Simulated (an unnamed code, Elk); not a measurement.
# Bonding as seen by X-rays: BeCdO2, part 2 of 2

Structure refinements treat a crystal as free atoms side by side. For a made-up structure of BeCdO2 (cell and positions from a PBE relaxation) the runs below show what the calculated density changes in F(hkl).

Elk 11.2.3 (patched build); all-electron DFT.

So far. Step 2 (Ground state and structure factors): The ions are Be2+, Cd2+ and O2−, by formal charge.

The structure was built from a prototype and need not be the compound's stable phase.

## (4) Another functional

Level of this step: DFT, LDA (Perdew-Wang), all-electron APW+lo, Dirac cores, scalar-relativistic bands, static density, no spin (Elk).

The difference from free atoms is small, so it is set against the change that LDA (Perdew-Wang) makes.

Input file elk.in:

```
tasks
  0
  195

xctype
  3

spinpol
  .false.

rgkmax
  7.0

gmaxvr
  14.0

lmaxo
  7

lmaxapw
  8

swidth
  0.002

tshift
  .false.

ramdisk
  .false.

hmaxvr
  5.5

maxscl
  120

epspot
  1e-06

sppath
  './'

avec
  5.83416138707 -0.00000000000 -0.00000000000
  -2.91708069354 5.05253197098 0.00000000000
  -0.00000000000 0.00000000000 10.35883775657

atoms
  3
  'Cd.in'
  1
  -0.0000000000 -0.0000000000 0.4688694114   0.000000 0.000000 0.000000
  'O.in'
  2
  0.3333333333 0.6666666667 0.6918746483   0.000000 0.000000 0.000000
  -0.0000000000 -0.0000000000 0.0741660405   0.000000 0.000000 0.000000
  'Be.in'
  1
  0.3333333333 0.6666666667 0.9756898997   0.000000 0.000000 0.000000

ngridk
  8 8 4
```

Started as:

```
> OMP_NUM_THREADS=4 elk
```

Numbers of over 12 decimals in the logs are rounded to 6 here.

Log:

```text
┌─────────────────────────┐
│ Elk code version 11.2.3 │
└─────────────────────────┘

All units are atomic (Hartree, Bohr, etc.)

┌─────────────────────────────────────────────────┐
│ Ground-state run starting from atomic densities │
└─────────────────────────────────────────────────┘

Lattice vectors :
   5.834161387      -0.000000000      -0.000000000
  -2.917080694       5.052531971       0.000000000
  -0.000000000       0.000000000       10.35883776

Reciprocal lattice vectors :
   1.076964604      0.6217858040       0.000000000
[...]
atom 2                    :    6.566910316     ( -0.3437736663E-05)
  species : 3 (Be)
   atom 1                    :    2.378930889     (  0.7465412793E-02)
 total in muffin-tins        :    62.44719750
 total calculated charge     :    67.99142983
 total charge                :    68.00000000
 error                       :   0.8570170014E-02

┌──────────────────────────────┐
│ Self-consistent loop stopped │
└──────────────────────────────┘

Warning : core states of species 1 leak from the muffin-tin :   0.2599448491E-03

Warning : core states of species 3 leak from the muffin-tin :   0.7465412793E-02

Wrote STATE.OUT
[key lines of the parts left out:]
total energy                :     -5755.3115361585
```

Against the first run R = 0.04 %; the largest change is -0.048 at 012.

## (5) Basis size

The basis and the expansions that go with it are enlarged, to see whether the differences are converged.

elk.in: that of step 4 with these lines changed.

```diff
@@ -5,3 +5,3 @@
 xctype
-  3
+  20
 
@@ -11,12 +11,12 @@
 rgkmax
-  7.0
+  8.5
 
 gmaxvr
-  14.0
+  18.0
 
 lmaxo
-  7
+  9
 
 lmaxapw
-  8
+  10
```

Started as:

```
> OMP_NUM_THREADS=4 elk
```

Log:

```text
┌─────────────────────────┐
│ Elk code version 11.2.3 │
└─────────────────────────┘

All units are atomic (Hartree, Bohr, etc.)

┌─────────────────────────────────────────────────┐
│ Ground-state run starting from atomic densities │
└─────────────────────────────────────────────────┘

Lattice vectors :
   5.834161387      -0.000000000      -0.000000000
  -2.917080694       5.052531971       0.000000000
  -0.000000000       0.000000000       10.35883776

Reciprocal lattice vectors :
   1.076964604      0.6217858040       0.000000000
[...]
atom 2                    :    6.603480035     (  0.4990009983E-06)
  species : 3 (Be)
   atom 1                    :    2.373206149     (  0.6900064383E-02)
 total in muffin-tins        :    62.50197111
 total calculated charge     :    67.99283834
 total charge                :    68.00000000
 error                       :   0.7161655686E-02

┌──────────────────────────────┐
│ Self-consistent loop stopped │
└──────────────────────────────┘

Warning : core states of species 1 leak from the muffin-tin :   0.2588410401E-03

Warning : core states of species 3 leak from the muffin-tin :   0.6900064383E-02

Wrote STATE.OUT
[key lines of the parts left out:]
total energy                :     -5761.3887836664
```

Against the first run R = 0.02 %; the largest change is -0.023 at 006.

## (6) A coarser k-mesh

About half the k-points along each axis test the sampling.

elk.in: that of step 5 with these lines changed.

```diff
@@ -11,12 +11,12 @@
 rgkmax
-  8.5
+  7.0
 
 gmaxvr
-  18.0
+  14.0
 
 lmaxo
-  9
+  7
 
 lmaxapw
-  10
+  8
 
@@ -62,2 +62,2 @@
 ngridk
-  8 8 4
+  4 4 2
```

Started as:

```
> OMP_NUM_THREADS=4 elk
```

Log:

```text
┌─────────────────────────┐
│ Elk code version 11.2.3 │
└─────────────────────────┘

All units are atomic (Hartree, Bohr, etc.)

┌─────────────────────────────────────────────────┐
│ Ground-state run starting from atomic densities │
└─────────────────────────────────────────────────┘

Lattice vectors :
   5.834161387      -0.000000000      -0.000000000
  -2.917080694       5.052531971       0.000000000
  -0.000000000       0.000000000       10.35883776

Reciprocal lattice vectors :
   1.076964604      0.6217858040       0.000000000
[...]
atom 2                    :    6.596311784     (  0.4982993862E-06)
  species : 3 (Be)
   atom 1                    :    2.372250982     (  0.6876690519E-02)
 total in muffin-tins        :    62.48797104
 total calculated charge     :    67.99202422
 total charge                :    68.00000000
 error                       :   0.7975775107E-02

┌──────────────────────────────┐
│ Self-consistent loop stopped │
└──────────────────────────────┘

Warning : core states of species 1 leak from the muffin-tin :   0.2580257264E-03

Warning : core states of species 3 leak from the muffin-tin :   0.6876690519E-02

Wrote STATE.OUT
[key lines of the parts left out:]
total energy                :     -5761.3793214348
```

Against the first run R = 0.00 %; the largest change is +0.002 at 004.

## (7) Settings against the effect

| run | R against the first run (%) | R against neutral atoms, low angle (%) |
| --- | --- | --- |
| PBE, rgkmax 7 | 0.00 | 0.40 |
| LDA (Perdew-Wang) | 0.04 | 0.32 |
| rgkmax 8.5 with larger expansions | 0.02 | 0.40 |
| k-mesh 4×4×2 | 0.00 | 0.40 |

## (8) Outcome

```
R against neutral atoms, sin θ/λ < 0.3 Å⁻¹ : 0.40 %
R against neutral atoms, 0.3 to 0.82 Å⁻¹   : 0.18 %
R against ions, below 0.3 Å⁻¹              : 0.31 %
```

What this shows: Independent neutral atoms miss the calculated amplitudes by R = 0.40 % below 0.3 Å⁻¹ and 0.18 % from there to 0.82 Å⁻¹; by shells, 0.67 % below 0.15 Å⁻¹ (1 form), 0.38 % 0.15 to 0.3 (7 forms), 0.18 % 0.3 to 0.45 (14 forms), 0.18 % above 0.45 (85 forms). Bonding, aspherical density and the tables' own atoms all enter these figures, and the runs don't part them. The largest change of an amplitude is -0.38 electrons, at 101. R counts amplitudes alone; phases shift too. Formal ions give R = 0.31 % at low angle, nearer than neutral atoms. The window's part falls from 22.0 electrons at the origin to at most 1.66 between 0.45 and 0.82 Å⁻¹, where compact states inside the window still scatter. Below 0.3 Å⁻¹ the changes that finished (LDA (Perdew-Wang), rgkmax 8.5 with larger expansions and k-mesh 4×4×2) move F by R = 0.08 % at most, against the 0.40 % that separates it from free atoms. Part of the difference isn't bonding: the tables are fits to free atoms and ions calculated by other methods than this functional. Thermal motion, anomalous dispersion and extinction are left out.

[Logs are printed without paths, hosts, clocks, repeated set-up lines and the standing remarks that a program may print on its own settings, such as how far it seeks lower states.]

[Hosts, paths, dates, database ids (printed as entryN), source tags and the programs' standing remarks are cut or masked in the printed files.]
